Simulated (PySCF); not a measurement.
Gas-phase reaction: 2 B(OH)₃ + Cl₂ → 2 BH₂Cl + H₂ + 3 O₂

Energies from PySCF (xtb for GFN2), thermal terms from the rigid-rotor harmonic-oscillator model, ideal gas at 1 bar. † marks an energy on the PBE0/def2-TZVP geometry and frequencies; other levels use their own. Open shells (unrestricted): O₂ (multiplicity 3); the rest are closed-shell singlets. GFN2 has no spin-polarisation term. B3LYP is the form with VWN-RPA correlation. BH₂Cl: computed as isolated molecules; such fragments, hydroxides, amides, oligomers or adducts are transient or little studied in the gas.

```json
[
 {"level": "B3LYP/def2-TZVP†", "ΔH°(298 K), kJ": "1704"},
 {"level": "GFN2-xTB", "ΔH°(298 K), kJ": "2324"},
 {"level": "PBE/def2-TZVP†", "ΔH°(298 K), kJ": "1671"},
 {"level": "PBE0/def2-QZVP†", "ΔH°(298 K), kJ": "?"},
 {"level": "LDA/def2-TZVP†", "ΔH°(298 K), kJ": "?"}
]
```

What belongs in the gaps?


- PBE0/def2-QZVP†, ΔH°(298 K), kJ: 1760
- LDA/def2-TZVP†, ΔH°(298 K), kJ: 1930
